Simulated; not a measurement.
## GaN in P6₄22

Space group P6₄22 (No. 181); a = b = 3.097 Å, c = 7.285 Å, α = β = 90.00°, γ = 120.00°

```
atom  site  symmetry       x       y       z
----  ----  --------  ------  ------  ------
Ga      3d       222  0.5000  0.0000  0.5000
N       3c       222  0.5000  0.0000  0.0000
```

In the conventional cell, repeated periodically, the N atom at (0.5000, 0.0000, 0.0000) of the first cell is removed; no atom relaxes.

Q: Give the symmetry of the changed crystal and its independent sites.

A: Orthorhombic, point group 222 (order 4, from 12), Pearson symbol oS10. (No energy is implied.) Sites in one of the equivalent settings:

Space group C222 (No. 21); a = 3.097 Å, b = 5.364 Å, c = 7.285 Å, α = β = γ = 90.00°

```csv
atom,site,symmetry,x,y,z
Ga,4k,..2,0.2500,0.2500,0.1667
Ga,2c,222,0.0000,0.5000,0.5000
N,4k,..2,0.2500,0.2500,0.6667
```

Cell and atoms are relaxed ones (LDA, not spin-polarised, no dispersion term). These elements were put into this structure type; it need not be a real phase. (spglib and pymatgen; tolerance 0.01 Å.)
